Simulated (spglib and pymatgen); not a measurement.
## Sr2YGaCu2O7 in Ima2

Space group Ima2 (No. 46); a = 23.226 Å, b = 5.530 Å, c = 5.421 Å, α = β = γ = 90.00°

```
atom  site  symmetry       x       y       z
----  ----  --------  ------  ------  ------
Sr      8c         1  0.6513  0.0182  0.0035
Y       4a       ..2  0.0000  0.0000  0.0000
Ga      4b       m..  0.2500  0.4304  0.0396
Cu      8c         1  0.0711  0.4991  0.0001
O       8c         1  0.0614  0.7487  0.2515
O       4b       m..  0.2500  0.3843  0.3926
O       8c         1  0.6769  0.0445  0.4742
O       8c         1  0.0639  0.2492  0.2500
```

Q: Decompose the zone-centre vibrations into irreducible representations and say which are IR or Raman active.

A: Point group mm2, 26 atoms in the primitive cell, 78 modes. Γ = 20A1 + 18A2 + 19B1 + 21B2. Acoustic: A1 + B1 + B2. IR active: 19A1 + 18B1 + 20B2. Raman active: 19A1 + 18A2 + 18B1 + 20B2. Silent: none. (Labels as in phonopy's character tables, standard setting.)

Q: Which tensor components does the point group allow?

A: 
- Point group = mm2
- Centre of inversion = no
- Chiral (Sohncke) group = no
- Spontaneous polarisation = allowed, components z
- Dielectric tensor = 3 independent; non-zero ε11, ε22, ε33
- Piezoelectric tensor = 5 independent; non-zero d15, d24, d31, d32, d33
- Elastic tensor = 9 independent; non-zero C11, C12, C13, C22, C23, C33, C44, C55, C66

(Cartesian frame: a along x, b in the xy plane; Voigt indices.)

Coordinates from mp-556575 of the Materials Project (computed, not measured). (spglib and pymatgen; tolerance 0.01 Å.)
